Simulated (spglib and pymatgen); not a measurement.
Space group P2₁/c (No. 14); a = 7.640 Å, b = 5.449 Å, c = 7.592 Å, α = 90.00°, β = 99.68°, γ = 90.00°

```tsv
atom	site	symmetry	x	y	z
Sm	4e	1	0.1475	0.2256	0.3958
Sb	4e	1	0.6631	0.2308	0.3036
O	4e	1	0.1185	0.5222	0.1731
O	4e	1	0.6680	0.3671	0.0576
O	4e	1	0.1735	0.5001	0.6257
O	4e	1	0.4373	0.4094	0.3018
```

### Question
List all atoms of the conventional cell.

### Answer
24 atoms, in fractional coordinates:

```json
[
 {"atom": "Sm", "x": "0.1475", "y": "0.2256", "z": "0.3958"},
 {"atom": "Sm", "x": "0.1475", "y": "0.2744", "z": "0.8958"},
 {"atom": "Sm", "x": "0.8525", "y": "0.7256", "z": "0.1042"},
 {"atom": "Sm", "x": "0.8525", "y": "0.7744", "z": "0.6042"},
 {"atom": "Sb", "x": "0.3369", "y": "0.7308", "z": "0.1964"},
 {"atom": "Sb", "x": "0.3369", "y": "0.7692", "z": "0.6964"},
 {"atom": "Sb", "x": "0.6631", "y": "0.2308", "z": "0.3036"},
 {"atom": "Sb", "x": "0.6631", "y": "0.2692", "z": "0.8036"},
 {"atom": "O", "x": "0.1185", "y": "0.5222", "z": "0.1731"},
 {"atom": "O", "x": "0.1185", "y": "0.9778", "z": "0.6731"},
 {"atom": "O", "x": "0.8815", "y": "0.0222", "z": "0.3269"},
 {"atom": "O", "x": "0.8815", "y": "0.4778", "z": "0.8269"},
 {"atom": "O", "x": "0.3320", "y": "0.6329", "z": "0.9424"},
 {"atom": "O", "x": "0.3320", "y": "0.8671", "z": "0.4424"},
 {"atom": "O", "x": "0.6680", "y": "0.1329", "z": "0.5576"},
 {"atom": "O", "x": "0.6680", "y": "0.3671", "z": "0.0576"},
 {"atom": "O", "x": "0.1735", "y": "0.0000", "z": "0.1257"},
 {"atom": "O", "x": "0.1735", "y": "0.5000", "z": "0.6257"},
 {"atom": "O", "x": "0.8265", "y": "0.0000", "z": "0.8743"},
 {"atom": "O", "x": "0.8265", "y": "0.5000", "z": "0.3743"},
 {"atom": "O", "x": "0.4373", "y": "0.0906", "z": "0.8018"},
 {"atom": "O", "x": "0.4373", "y": "0.4094", "z": "0.3018"},
 {"atom": "O", "x": "0.5627", "y": "0.5906", "z": "0.6982"},
 {"atom": "O", "x": "0.5627", "y": "0.9094", "z": "0.1982"}
]
```

The structure is the DFT-relaxed one (GGA, GGA+U or r2SCAN) of Materials Project entry mp-13196. Worked out with spglib and pymatgen to 0.01 Å.
